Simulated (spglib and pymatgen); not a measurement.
```cif
data_Ho2Si2Ti2
_chemical_formula_sum 'Ho2 Ti2 Si2'
_space_group_name_H-M_alt 'P4/nmm :1'
_space_group_IT_number 129
_space_group_name_Hall 'P 4ab 2ab -1ab'
_cell_length_a 4.00261
_cell_length_b 4.00261
_cell_length_c 7.60591
_cell_angle_alpha 90.000
_cell_angle_beta 90.000
_cell_angle_gamma 90.000
loop_
_space_group_symop_operation_xyz
  'x, y, z'
  '-y+1/2, x+1/2, z'
  '-x, -y, z'
  'y+1/2, -x+1/2, z'
  'x+1/2, -y+1/2, -z'
  '-y, -x, -z'
  '-x+1/2, y+1/2, -z'
  'y, x, -z'
  '-x+1/2, -y+1/2, -z'
  'y, -x, -z'
  'x+1/2, y+1/2, -z'
  '-y, x, -z'
  '-x, y, z'
  'y+1/2, x+1/2, z'
  'x, -y, z'
  '-y+1/2, -x+1/2, z'
loop_
_atom_site_label
_atom_site_type_symbol
_atom_site_symmetry_multiplicity
_atom_site_Wyckoff_symbol
_atom_site_fract_x
_atom_site_fract_y
_atom_site_fract_z
_atom_site_occupancy
Ho1 Ho 2 c 0.00000 0.50000 0.34806 1
Ti1 Ti 2 a 0.00000 0.00000 0.00000 1
Si1 Si 2 c 0.50000 0.00000 0.23917 1
```

Task: Decompose the zone-centre vibrations into irreducible representations and say which are IR or Raman active.

Result: Point group 4/mmm, 6 atoms in the primitive cell, 18 modes. Γ = 2A1g + B1g + 3Eg + 3A2u + 3Eu. Acoustic: A2u + Eu. IR active: 2A2u + 2Eu. Raman active: 2A1g + B1g + 3Eg. Silent: none. (Labels as in phonopy's character tables, standard setting.)

Structure: Materials Project mp-22274, relaxed with DFT. Worked out with spglib and pymatgen to 0.01 Å.
